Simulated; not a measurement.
## NbO2 in P4₂/nmc

Space group P4₂/nmc, origin choice 1 (No. 137); a = b = 3.5504 Å, c = 5.1307 Å, α = β = γ = 90.00°

| atom | site | symmetry | x | y | z |
|---|---|---|---|---|---|
| Nb | 2a | -4m2 | 0.0000 | 0.0000 | 0.0000 |
| O | 4d | 2mm. | 0.0000 | 0.5000 | 0.1937 |

Question: Decompose the zone-centre vibrations into irreducible representations and say which are IR or Raman active.

Answer: Point group 4/mmm, 6 atoms in the primitive cell, 18 modes. Γ = A1g + 2B1g + 3Eg + 2A2u + B2u + 3Eu. Acoustic: A2u + Eu. IR active: A2u + 2Eu. Raman active: A1g + 2B1g + 3Eg. Silent: B2u. (Labels as in phonopy's character tables, standard setting.)

Cell and atoms are relaxed ones (PBE, not spin-polarised, no dispersion term). These elements were put into this structure type; it need not be a real phase. Analysis: spglib and pymatgen, 0.01 Å.
